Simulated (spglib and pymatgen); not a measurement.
**Yb₃Ge₅ structure problem**

An unreduced description of a crystal follows.

```yaml
crystal:
  lattice:
    - [8.51677, 8.46626, 4.38482]
    - [-4.64599, -6.63567, 1.09078]
    - [-4.99270, -8.55188, -6.84742]
  atoms:
    - { symbol: Ge, position: [0.18492, 0.68406, 0.58930] }
    - { symbol: Ge, position: [0.37939, 0.87853, 0.32079] }
    - { symbol: Ge, position: [0.18492, 0.68406, 0.85781] }
    - { symbol: Ge, position: [0.91641, 0.41555, 0.25597] }
    - { symbol: Ge, position: [0.91641, 0.41555, 0.92264] }
    - { symbol: Yb, position: [0.05918, 0.05832, 0.08930] }
    - { symbol: Yb, position: [0.05918, 0.05832, 0.73207] }
    - { symbol: Yb, position: [0.13087, 0.13001, 0.44653] }
```

### Question
What is the symmetry of this crystal? Give space group, standard cell and sites.

### Answer
Hexagonal, point group -6m2, Pearson symbol hP8; the primitive cell holds 8 atoms. Sites, in one of the equivalent choices of origin:

Space group P-62m (No. 189); a = b = 6.9510 Å, c = 4.3001 Å, α = β = 90.00°, γ = 120.00°

| atom | site | symmetry | x | y | z |
|---|---|---|---|---|---|
| Yb | 3g | m2m | 0.3572 | 0.3572 | 0.5000 |
| Ge | 2c | -6.. | 0.3333 | 0.6667 | 0.0000 |
| Ge | 3f | m2m | 0.0000 | 0.2685 | 0.0000 |

Structure: Materials Project mp-767, relaxed with DFT. (spglib and pymatgen; tolerance 0.01 Å.)
